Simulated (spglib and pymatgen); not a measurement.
# Ag2HgI4 in I-4

Space group I-4 (No. 82); a = b = 6.4259 Å, c = 12.9195 Å, α = β = γ = 90.00°

```tsv
atom	site	symmetry	x	y	z
Ag	2d	-4..	0.5000	0.0000	0.2500
Ag	2b	-4..	0.0000	0.0000	0.5000
Hg	2a	-4..	0.0000	0.0000	0.0000
I	8g	1	0.2362	0.2646	0.1323
```

All Hg atoms are moved by 0.15 Å along [110], the rest is kept.

### Question
Which space group has the crystal after this change?

### Answer
Triclinic, point group 1 (order 1, from 4), Pearson symbol aP7. (No energy is implied.) Sites in one of the equivalent settings:

Space group P1 (No. 1); a = 6.4259 Å, b = 6.4259 Å, c = 7.8978 Å, α = 114.01°, β = 114.01°, γ = 90.00°

| atom | site | symmetry | x | y | z |
|---|---|---|---|---|---|
| Ag | 1a | 1 | 0.7500 | 0.2500 | 0.5000 |
| Ag | 1a | 1 | 0.5000 | 0.5000 | 0.0000 |
| Hg | 1a | 1 | 0.9835 | 0.9835 | 0.0000 |
| I | 1a | 1 | 0.6030 | 0.1038 | 0.7353 |
| I | 1a | 1 | 0.3685 | 0.3970 | 0.2647 |
| I | 1a | 1 | 0.1323 | 0.6315 | 0.7353 |
| I | 1a | 1 | 0.8962 | 0.8677 | 0.2647 |

Coordinates from mp-23485 of the Materials Project (computed, not measured). Analysis: spglib and pymatgen, 0.01 Å.
